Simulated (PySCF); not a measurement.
Gas-phase reaction: 2 SiHF + 3 SiH₃ → SiHF₂ + 2 Si₂H₅

Computed with PySCF (xtb for GFN2) and rigid-rotor harmonic-oscillator thermochemistry at 1 bar. † marks an energy on the PBE0/def2-TZVP geometry and frequencies; other levels use their own. MP2 freezes the core. Open shells (unrestricted): SiH₃ (multiplicity 2), SiHF₂ (multiplicity 2), Si₂H₅ (multiplicity 2); the rest are closed-shell singlets. GFN2 has no spin-polarisation term. SiHF, SiHF₂, Si₂H₅: computed as isolated molecules; such fragments, hydroxides, amides, oligomers or adducts are transient or little studied in the gas. MP2 isn't extrapolated to the basis-set limit; its ΔH°(298 K) is -399.7 kJ in def2-SVP and -425.1 kJ in def2-TZVPP. The harmonic model lacks anharmonicity and excited electronic states, which grow with temperature; levels with a mode under 35 cm⁻¹ are left out. Internal rotation in Si₂H₅ is treated as a harmonic vibration of one conformer, which makes the entropy rough.

ΔH° and ΔS° at 298 K: BLYP/def2-TZVP† -357 kJ, -273 J/K; GFN2-xTB -310 kJ, -267 J/K; M06-2X/def2-TZVP† -407 kJ, -273 J/K; MP2/def2-SVP† -400 kJ, -273 J/K.

**Question.** With the heat capacities included, give log10 K (1 bar) at 500, 800, 1200, 1800, 2500 K from BLYP/def2-TZVP†, GFN2-xTB, M06-2X/def2-TZVP†, MP2/def2-SVP†.

**Answer.** 
```csv
T (K),BLYP/def2-TZVP†,GFN2-xTB,M06-2X/def2-TZVP†,MP2/def2-SVP†
500,23.1,18.5,28.4,27.6
800,9.4,6.6,12.7,12.2
1200,1.9,0.2,4.1,3.8
1800,-2.8,-3.8,-1.3,-1.6
2500,-5.3,-5.9,-4.2,-4.4
```
